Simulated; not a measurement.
# Mg on Pt(111): change of the work function, part 2 of 5

Wanted: Δφ(θ) for Mg/Pt(111), starting from the hcp site.

Plane-wave DFT, PBE, built-in PAW.

So far, work function, upper face (eV): step 2 (the clean slab) 5.70.

## 3. The covered slab, k-mesh 4×4×1, coverage 0.111 ML

System of this step: Mg/Pt(111). The cell holds 37 atoms: 36 Pt and 1 Mg. Its edges and angles: a = 8.316 Å, b = 8.316 Å, c = 27.334 Å, α = 90.0°, β = 90.0°, γ = 60.0°. Vacuum lies along c.

The clean slab as it ended is repeated in the plane and the adsorbate is set on one face; the cell's size fixes the coverage, and the k-mesh shrinks with it to keep the sampling density about even. Adsorbate and upper layers relax, since the dipole depends on the height.

input.yaml reads:

```yaml
crystal:
  lattice:
    - [8.3155757468, 1.0e-10, 0.0]
    - [4.1577878733, 7.2014998438, 0.0]
    - [0.0, 0.0, 27.3341362402]
  atoms:
    - { symbol: Pt, position: [0.0, 0.0, 0.3292586208] }
    - { symbol: Pt, position: [0.1111111111, 0.1111111111, 0.4120566663] }
    - { symbol: Pt, position: [0.2222222222, 0.2222222222, 0.4964478281] }
    - { symbol: Pt, position: [0.0, 0.0, 0.5818912058] }
    - { symbol: Pt, position: [0.0, 0.3333333333, 0.3292586208] }
    - { symbol: Pt, position: [0.1111111111, 0.4444444444, 0.4120566663] }
    - { symbol: Pt, position: [0.2222222222, 0.5555555556, 0.4964478281] }
    - { symbol: Pt, position: [0.0, 0.3333333333, 0.5818912058] }
    - { symbol: Pt, position: [0.0, 0.6666666667, 0.3292586208] }
    - { symbol: Pt, position: [0.1111111111, 0.7777777778, 0.4120566663] }
    - { symbol: Pt, position: [0.2222222222, 0.8888888889, 0.4964478281] }
    - { symbol: Pt, position: [0.0, 0.6666666667, 0.5818912058] }
    - { symbol: Pt, position: [0.3333333333, 0.0, 0.3292586208] }
    - { symbol: Pt, position: [0.4444444444, 0.1111111111, 0.4120566663] }
    - { symbol: Pt, position: [0.5555555556, 0.2222222222, 0.4964478281] }
    - { symbol: Pt, position: [0.3333333333, 0.0, 0.5818912058] }
    - { symbol: Pt, position: [0.3333333333, 0.3333333333, 0.3292586208] }
    - { symbol: Pt, position: [0.4444444444, 0.4444444444, 0.4120566663] }
    - { symbol: Pt, position: [0.5555555556, 0.5555555556, 0.4964478281] }
    - { symbol: Pt, position: [0.3333333333, 0.3333333333, 0.5818912058] }
    - { symbol: Pt, position: [0.3333333333, 0.6666666667, 0.3292586208] }
    - { symbol: Pt, position: [0.4444444444, 0.7777777778, 0.4120566663] }
    - { symbol: Pt, position: [0.5555555556, 0.8888888889, 0.4964478281] }
    - { symbol: Pt, position: [0.3333333333, 0.6666666667, 0.5818912058] }
    - { symbol: Pt, position: [0.6666666667, 0.0, 0.3292586208] }
    - { symbol: Pt, position: [0.7777777778, 0.1111111111, 0.4120566663] }
    - { symbol: Pt, position: [0.8888888889, 0.2222222222, 0.4964478281] }
    - { symbol: Pt, position: [0.6666666667, 0.0, 0.5818912058] }
    - { symbol: Pt, position: [0.6666666667, 0.3333333333, 0.3292586208] }
    - { symbol: Pt, position: [0.7777777778, 0.4444444444, 0.4120566663] }
    - { symbol: Pt, position: [0.8888888889, 0.5555555556, 0.4964478281] }
    - { symbol: Pt, position: [0.6666666667, 0.3333333333, 0.5818912058] }
    - { symbol: Pt, position: [0.6666666667, 0.6666666667, 0.3292586208] }
    - { symbol: Pt, position: [0.7777777778, 0.7777777778, 0.4120566663] }
    - { symbol: Pt, position: [0.8888888889, 0.8888888889, 0.4964478281] }
    - { symbol: Pt, position: [0.6666666667, 0.6666666667, 0.5818912058] }
    - { symbol: Mg, position: [0.2222222222, 0.2222222222, 0.6707413792] }
kpoints:
  mp_grid: { grid: [4, 4, 1] }
hamiltonian:
  xc: pbe
scf:
  occupations: { method: fermi_dirac, width: 0.1 }
  convergence: { dr2_threshold: 1.0e-08 }
efield:
  axis: 3
  dipole_correction: true
  ramp_position: 0.97
  ramp_width: 0.06
relax:
  f_tol: 0.02
  max_steps: 60
  constraints:
    - { sites: [0, 1, 4, 5, 8, 9, 12, 13, 16, 17, 20, 21, 24, 25, 28, 29, 32, 33] }
output:
  bader: true
  write_potential: true
  write_density: true
  volumetric_format: npy
```

On the command line:

```console
$ dft run input.yaml --threads 4 --pin off --max-ram 12288MiB --backend cpu --events-out ev --progress --plain --runs-dir out
```

Numbers of over 12 decimals in the logs are rounded to 6 here.

The program printed:

```text
[...]
Crystal: 37 atoms, lattice volume = 1636.894 Å³
Basis set: ecut = 420 eV, 32047 PW (Γ), exchange–correlation on 120×120×384 points (8 copies of the dense FFT grid, shifted against one another)
Bands: 395, of which v1, the nominal top of the filled ones, is band 329 counted from 1 (328 counted from 0)
Symmetry: 6 space group operations
[...]
k-points: 4 of 16 (time reversal used)
[...]
SCF iter   1: F=—  HF=-452743.684483 eV  |F-HF|=—  |Δ(HF+E_count)|=         —  Δρ=5.29e-3  dr2=3.08e0  ethr=1.77e-3  p=0.431 e·Å  D=4.77e-2 V/Å  ΔV_dip=-1.30 eV  dr2_dipole=6.23e-1  V_vac-E_F(+/−)=3.92/5.22 eV  ⟨swp⟩=7.0  Hψ=6223  notcnv=0  defer=117
[...]
SCF iter  13: F=-452743.676916 eV  HF=-452743.676916 eV  |F-HF|=2.74e-9  |Δ(HF+E_count)|=   3.09e-8  Δρ=3.53e-7  dr2=5.27e-9  ethr=1.52e-12  p=0.612 e·Å  D=6.76e-2 V/Å  ΔV_dip=-1.85 eV  dr2_dipole=6.68e-10  V_vac-E_F(+/−)=3.82/5.67 eV  ⟨swp⟩=9.0  Hψ=9881  notcnv=0
SCF 1 converged in 13 iterations: F = -452743.676916 eV  dr2 = 5.27e-9
[...]
relax step   1: F+E_penalty+E_count = -452743.67691650 eV  Δ(F+E_penalty+E_count) = +0.000e0 eV  max|allowed force component| = 1.714e0 eV/Å  Δτ_max = 0.0000 Å  (13 SCF iters, accepted)
[...]
SCF iter  12: F=-452744.043010 eV  HF=-452744.043010 eV  |F-HF|=8.27e-9  |Δ(HF+E_count)|=   1.22e-8  Δρ=3.60e-7  dr2=5.41e-9  ethr=1.52e-12  p=0.632 e·Å  D=6.99e-2 V/Å  ΔV_dip=-1.91 eV  dr2_dipole=4.41e-10  V_vac-E_F(+/−)=3.75/5.66 eV  ⟨swp⟩=8.8  Hψ=9467  notcnv=0
SCF 2 converged in 12 iterations: F = -452744.043010 eV  dr2 = 5.41e-9
relax step   2: F+E_penalty+E_count = -452744.04300975 eV  Δ(F+E_penalty+E_count) = -3.661e-1 eV  max|allowed force component| = 1.197e0 eV/Å  Δτ_max = 0.1949 Å  (12 SCF iters, accepted)
SCF iter   1: F=—  HF=-452744.183838 eV  |F-HF|=—  |Δ(HF+E_count)|=         —  Δρ=1.88e-3  dr2=1.10e-1  ethr=2.34e-4  p=0.632 e·Å  D=6.99e-2 V/Å  ΔV_dip=-1.91 eV  dr2_dipole=7.07e-3  V_vac-E_F(+/−)=3.76/5.67 eV  ⟨swp⟩=6.2  Hψ=4684  notcnv=0  defer=134
[...]
SCF iter  12: F=-452744.168829 eV  HF=-452744.168829 eV  |F-HF|=9.66e-9  |Δ(HF+E_count)|=   1.23e-8  Δρ=2.09e-7  dr2=1.70e-9  ethr=1.52e-12  p=0.618 e·Å  D=6.84e-2 V/Å  ΔV_dip=-1.87 eV  dr2_dipole=4.55e-11  V_vac-E_F(+/−)=3.79/5.66 eV  ⟨swp⟩=9.0  Hψ=9601  notcnv=0
SCF 3 converged in 12 iterations: F = -452744.168829 eV  dr2 = 1.70e-9
[...]
relax step   3: F+E_penalty+E_count = -452744.16882893 eV  Δ(F+E_penalty+E_count) = -1.258e-1 eV  max|allowed force component| = 3.007e-1 eV/Å  Δτ_max = 0.1950 Å  (12 SCF iters, accepted)
[...]
relax step   4: F+E_penalty+E_count = -452744.18405196 eV  Δ(F+E_penalty+E_count) = -1.522e-2 eV  max|allowed force component| = 3.357e-2 eV/Å  Δτ_max = 0.0396 Å  (11 SCF iters, accepted)
SCF iter   1: F=—  HF=-452744.187047 eV  |F-HF|=—  |Δ(HF+E_count)|=         —  Δρ=4.50e-4  dr2=5.76e-3  ethr=4.12e-6  p=0.614 e·Å  D=6.79e-2 V/Å  ΔV_dip=-1.86 eV  dr2_dipole=1.13e-3  V_vac-E_F(+/−)=3.81/5.66 eV  ⟨swp⟩=3.2  Hψ=2835  notcnv=0  defer=135
[...]
SCF iter   9: F=-452744.184924 eV  HF=-452744.184924 eV  |F-HF|=2.07e-8  |Δ(HF+E_count)|=   3.80e-8  Δρ=4.38e-7  dr2=7.46e-9  ethr=1.52e-12  p=0.613 e·Å  D=6.77e-2 V/Å  ΔV_dip=-1.85 eV  dr2_dipole=7.90e-11  V_vac-E_F(+/−)=3.81/5.66 eV  ⟨swp⟩=8.0  Hψ=10581  notcnv=0
SCF 5 converged in 9 iterations: F = -452744.184924 eV  dr2 = 7.46e-9
relax step   5: F+E_penalty+E_count = -452744.18492434 eV  Δ(F+E_penalty+E_count) = -8.724e-4 eV  max|allowed force component| = 5.612e-3 eV/Å  Δτ_max = 0.0091 Å  (9 SCF iters, accepted)
NSCF: frozen V_eff on 4 k-points
[...]
SCF converged after 9 iterations
Free energy (F): -452744.184924 eV
[...]
Internal energy: -452742.241674 eV  (E = F + TS)
E sigma→0 (E₀):  -452743.213299 eV
Entropy (-TS):   -1.943250 eV (-52.520 meV/atom)
Fermi energy:    4.686502 eV
Dipole field:    D = 0.067729 V/Å  (p = 0.612679 e·Å, saw-weighted, corrected)
Work function:   Φ+ = 3.8091 eV   Φ− = 5.6604 eV
[...]
--- Forces (eV/Å), atoms counted from 1 ---
  atom   1  Pt    -0.00462207    -0.00266855    -0.49362898
  atom   2  Pt    -0.00663333    -0.00382975     0.52391329
  atom   3  Pt     0.00000000     0.00000000     0.00264512
  atom   4  Pt     0.00053197     0.00030713    -0.00063762
  atom   5  Pt     0.00745900    -0.00430646    -0.48667694
  atom   6  Pt    -0.00000000     0.00765951     0.52391329
  atom   7  Pt    -0.00112010     0.00128037     0.00131301
  atom   8  Pt    -0.00360066     0.00207884     0.00333728
  atom   9  Pt    -0.00000000     0.00533711    -0.49362898
  atom  10  Pt    -0.05289822     0.03054080     0.42059132
  atom  11  Pt    -0.00166889     0.00032985     0.00131301
  atom  12  Pt     0.00000000    -0.00061427    -0.00063762
  atom  13  Pt    -0.00000000     0.00861292    -0.48667694
  atom  14  Pt     0.00663333    -0.00382975     0.52391329
  atom  15  Pt     0.00054879    -0.00161022     0.00131301
  atom  16  Pt     0.00000000    -0.00415768     0.00333728
  atom  17  Pt    -0.00745900    -0.00430646    -0.48667694
  atom  18  Pt     0.00053029     0.00030616     0.51025540
  atom  19  Pt     0.00000000    -0.00000000     0.00454715
  atom  20  Pt     0.00360066     0.00207884     0.00333728
  atom  21  Pt    -0.00570352     0.00329293    -0.47665993
  atom  22  Pt     0.00000000    -0.00061232     0.51025540
  atom  23  Pt     0.00166889     0.00032985     0.00131301
  atom  24  Pt    -0.00021065     0.00012162    -0.00448939
  atom  25  Pt     0.00462207    -0.00266855    -0.49362898
  atom  26  Pt     0.00000000    -0.06108160     0.42059132
  atom  27  Pt    -0.00054879    -0.00161022     0.00131301
  atom  28  Pt    -0.00053197     0.00030713    -0.00063762
  atom  29  Pt     0.00000000    -0.00658586    -0.47665993
  atom  30  Pt    -0.00053029     0.00030616     0.51025540
  atom  31  Pt     0.00112010     0.00128037     0.00131301
  atom  32  Pt     0.00000000    -0.00024323    -0.00448939
  atom  33  Pt     0.00570352     0.00329293    -0.47665993
  atom  34  Pt     0.05289822     0.03054080     0.42059132
  atom  35  Pt     0.00000000    -0.00000000     0.00249402
  atom  36  Pt     0.00021065     0.00012162    -0.00448939
  atom  37  Mg     0.00000000    -0.00000000    -0.00561234
  max |Σ_I F_I| component: 3.47e-5 eV/Å
--- Band table (eV) ---
  k-point 0: bands = [... 325 lower, 4.3060, 4.3060, 4.3141, 4.3336, 4.3336, 4.3641, 4.3641, 4.3813, ... 62 higher]
  k-point 1: bands = [... 325 lower, 4.5343, 4.5477, 4.5566, 4.5867, 4.6471, 4.6949, 4.6954, 4.7428, ... 62 higher]
  k-point 2: bands = [... 325 lower, 4.6730, 4.6737, 4.6838, 4.6853, 4.6900, 4.8684, 4.9749, 4.9786, ... 62 higher]
  k-point 3: bands = [... 325 lower, 4.5687, 4.6941, 4.7363, 4.7738, 4.7769, 4.7983, 4.8073, 4.8338, ... 62 higher]
--- Relaxed structure (5 steps of the walk, 5 accepted, 0 SCFs on fresh bases) ---
  F+E_penalty+E_count = -452744.18492434 eV   max|allowed force component| = 5.612e-3 eV/Å
  atoms:
    - { symbol: Pt, position: [-1.1111107654569524e-11, -1.1111107654569527e-11, 0.3292586208] }
    - { symbol: Pt, position: [0.111111, 0.111111, 0.4120566663] }
    - { symbol: Pt, position: [0.222222, 0.222222, 0.497047] }
    - { symbol: Pt, position: [-0.000223594, -0.000223594, 0.582700] }
    - { symbol: Pt, position: [2.2222196305321518e-11, 0.333333, 0.3292586208] }
    - { symbol: Pt, position: [0.111111, 0.444444, 0.4120566663] }
    - { symbol: Pt, position: [0.222043, 0.555441, 0.496599] }
    - { symbol: Pt, position: [-0.00663068, 0.336649, 0.583225] }
    - { symbol: Pt, position: [-1.1111167541599798e-11, 0.666667, 0.3292586208] }
    - { symbol: Pt, position: [0.111111, 0.777778, 0.4120566663] }
    - { symbol: Pt, position: [0.222043, 0.889183, 0.496599] }
    - { symbol: Pt, position: [-0.000223594, 0.667114, 0.582700] }
    - { symbol: Pt, position: [0.333333, 2.2222228436776165e-11, 0.3292586208] }
    - { symbol: Pt, position: [0.444444, 0.111111, 0.4120566663] }
    - { symbol: Pt, position: [0.555441, 0.222043, 0.496599] }
    - { symbol: Pt, position: [0.336649, -0.00663068, 0.583225] }
    - { symbol: Pt, position: [0.333333, 0.333333, 0.3292586208] }
    - { symbol: Pt, position: [0.444444, 0.444444, 0.4120566663] }
    - { symbol: Pt, position: [0.555556, 0.555556, 0.496614] }
    - { symbol: Pt, position: [0.336649, 0.336649, 0.583225] }
    - { symbol: Pt, position: [0.333333, 0.666667, 0.3292586208] }
    - { symbol: Pt, position: [0.444444, 0.777778, 0.4120566663] }
    - { symbol: Pt, position: [0.555441, 0.889183, 0.496599] }
    - { symbol: Pt, position: [0.332833, 0.666917, 0.582299] }
    - { symbol: Pt, position: [0.666667, -1.1111107654569527e-11, 0.3292586208] }
    - { symbol: Pt, position: [0.777778, 0.111111, 0.4120566663] }
    - { symbol: Pt, position: [0.889183, 0.222043, 0.496599] }
    - { symbol: Pt, position: [0.667114, -0.000223594, 0.582700] }
    - { symbol: Pt, position: [0.666667, 0.333333, 0.3292586208] }
    - { symbol: Pt, position: [0.777778, 0.444444, 0.4120566663] }
    - { symbol: Pt, position: [0.889183, 0.555441, 0.496599] }
    - { symbol: Pt, position: [0.666917, 0.332833, 0.582299] }
    - { symbol: Pt, position: [0.666667, 0.666667, 0.3292586208] }
    - { symbol: Pt, position: [0.777778, 0.777778, 0.4120566663] }
    - { symbol: Pt, position: [0.888889, 0.888889, 0.496965] }
    - { symbol: Pt, position: [0.666917, 0.666917, 0.582299] }
    - { symbol: Mg, position: [0.222222, 0.222222, 0.655265] }
--- Bader charges: 37 sites ---
  site symbol  charge [e]  shift [e]
     0     Pt     -0.0415     0.0000
     1     Pt      0.0479     0.0000
     2     Pt      0.0174     0.0000
     3     Pt     -0.0812     0.0000
     4     Pt     -0.0427     0.0000
     5     Pt      0.0479     0.0000
     6     Pt      0.0267     0.0000
     7     Pt     -0.3955     0.0004
     8     Pt     -0.0415     0.0000
     9     Pt      0.0454     0.0000
    10     Pt      0.0267     0.0000
    11     Pt     -0.0812     0.0000
    12     Pt     -0.0427     0.0000
    13     Pt      0.0479     0.0000
    14     Pt      0.0267     0.0000
    15     Pt     -0.3955     0.0004
    16     Pt     -0.0427     0.0000
    17     Pt      0.0484     0.0000
    18     Pt      0.0362     0.0000
    19     Pt     -0.3955     0.0004
    20     Pt     -0.0417     0.0000
    21     Pt      0.0484     0.0000
    22     Pt      0.0267     0.0000
    23     Pt     -0.0657     0.0000
    24     Pt     -0.0416     0.0000
    25     Pt      0.0454     0.0000
    26     Pt      0.0267     0.0000
    27     Pt     -0.0812     0.0000
    28     Pt     -0.0417     0.0000
    29     Pt      0.0484     0.0000
    30     Pt      0.0267     0.0000
    31     Pt     -0.0657     0.0000
    32     Pt     -0.0417     0.0000
    33     Pt      0.0454     0.0000
    34     Pt      0.0366     0.0000
    35     Pt     -0.0657     0.0000
    36     Mg      1.3297     0.0012
  estimated error of the sums over rays = 2.0e-4 e
```

Elapsed: 11 min, on 4 threads of Intel Xeon Platinum 8559C (Emerald Rapids), shared host; peak memory 8.3 GiB; 32 min of CPU time.

The steps of the relaxation:

| step | energy less that of the first step (eV) | largest force component (eV/Å) |
| --- | --- | --- |
| 1 | 0.0000 | 1.7144 |
| 2 | -0.3661 | 1.1973 |
| 3 | -0.4919 | 0.3007 |
| 4 | -0.5071 | 0.0336 |
| 5 | -0.5080 | 0.0056 |

Forces are held to the 6 operations that the run works with; a distortion that breaks them can't arise in this run.

The atoms that moved most (Å):

| atom | dx | dy | dz | length |
| --- | --- | --- | --- | --- |
| Mg37 | 0.000 | 0.000 | -0.423 | 0.423 |
| Pt16 | 0.000 | -0.048 | 0.036 | 0.060 |
| Pt8 | -0.041 | 0.024 | 0.036 | 0.060 |
| Pt20 | 0.041 | 0.024 | 0.036 | 0.060 |
| Pt28 | 0.003 | -0.002 | 0.022 | 0.022 |
| Pt12 | 0.000 | 0.003 | 0.022 | 0.022 |
| Pt4 | -0.003 | -0.002 | 0.022 | 0.022 |
| Pt3 | 0.000 | 0.000 | 0.016 | 0.016 |

The relaxed structure:

```xyz
37
Lattice="8.3156 0.0000 0.0000 4.1578 7.2015 0.0000 0.0000 0.0000 27.3341" Properties=species:S:1:pos:R:3
Pt    0.0000    0.0000    9.0000
Pt    1.3859    0.8002   11.2632
Pt    2.7719    1.6003   13.5864
Pt   -0.0028   -0.0016   15.9276
Pt    1.3859    2.4005    9.0000
Pt    2.7719    3.2007   11.2632
Pt    4.1558    4.0000   13.5741
Pt    1.3446    2.4244   15.9419
Pt    2.7719    4.8010    9.0000
Pt    4.1578    5.6012   11.2632
Pt    5.5434    6.4035   13.5741
Pt    2.7719    4.8042   15.9276
Pt    2.7719    0.0000    9.0000
Pt    4.1578    0.8002   11.2632
Pt    5.5420    1.5990   13.5741
Pt    2.7719   -0.0478   15.9419
Pt    4.1578    2.4005    9.0000
Pt    5.5437    3.2007   11.2632
Pt    6.9296    4.0008   13.5745
Pt    4.1991    2.4244   15.9419
Pt    5.5437    4.8010    9.0000
Pt    6.9296    5.6012   11.2632
Pt    8.3158    6.4035   13.5741
Pt    5.5406    4.8028   15.9166
Pt    5.5437    0.0000    9.0000
Pt    6.9296    0.8002   11.2632
Pt    8.3173    1.5990   13.5741
Pt    5.5465   -0.0016   15.9276
Pt    6.9296    2.4005    9.0000
Pt    8.3156    3.2007   11.2632
Pt    9.7035    4.0000   13.5741
Pt    6.9296    2.3969   15.9166
Pt    8.3156    4.8010    9.0000
Pt    9.7015    5.6012   11.2632
Pt   11.0874    6.4013   13.5841
Pt    8.3187    4.8028   15.9166
Mg    2.7719    1.6003   17.9111
```

This step gave:

* energy at zero smearing: -452743.2133 eV
* work function, upper face: 3.809 eV
* work function, lower face: 5.660 eV
* dipole along the normal: 0.6127 e·Å
* step between the vacuum levels: -1.851 eV

Running mean over 2.263 Å of the planar mean; the ramp of the sawtooth is left out. Table of electron's electrostatic potential energy less the Fermi level by z:

| z (Å) | electron's electrostatic potential energy less the Fermi level (eV) |
| --- | --- |
| 3.5 | 5.66 |
| 4.0 | 5.66 |
| 4.5 | 5.66 |
| 5.0 | 5.66 |
| 5.5 | 5.65 |
| 6.0 | 5.60 |
| 6.5 | 5.41 |
| 7.0 | 4.59 |
| 7.5 | 1.19 |
| 8.0 | -4.97 |
| 8.5 | -9.97 |
| 9.0 | -11.6 |
| 9.5 | -11.9 |
| 10.0 | -12.1 |
| 10.5 | -12.1 |
| 11.0 | -12.2 |
| 11.5 | -12.1 |
| 12.0 | -11.7 |
| 12.5 | -11.6 |
| 13.0 | -11.8 |
| 13.5 | -12.1 |
| 14.0 | -11.7 |
| 14.5 | -11.1 |
| 15.0 | -11.0 |
| 15.5 | -11.5 |
| 16.0 | -11.5 |
| 16.5 | -9.84 |
| 17.0 | -5.06 |
| 17.5 | 0.348 |
| 18.0 | 2.76 |
| 18.5 | 3.14 |
| 19.0 | 3.37 |
| 19.5 | 3.64 |
| 20.0 | 3.75 |
| 20.5 | 3.79 |
| 21.0 | 3.80 |
| 21.5 | 3.81 |
| 22.0 | 3.81 |
| 22.5 | 3.81 |
| 23.0 | 3.81 |
| 23.5 | 3.81 |
| 24.0 | 3.81 |

The relaxation took 5 steps and lowered the energy by 0.51 eV; the largest force on the free atoms ends at 0.0056 eV/Å.

The covered face has 3.81 eV, -1.89 eV against the clean one; the bare back face has moved by -0.01 eV, a measure of how thin the slab is.

(Continued in part 3 of 5.)

[Logs are printed without paths, hosts, clocks, repeated set-up lines and the standing remarks that a program may print on its own settings, such as how far it seeks lower states.]

[Hosts, paths, dates, database ids (printed as entryN), source tags and the programs' standing remarks are cut or masked in the printed files.]

[Maps of the electrostatic potential energy from the program leave out the sawtooth potential of an applied field or a dipole correction, so their vacuum need not be flat; planar profiles and work functions include it.]
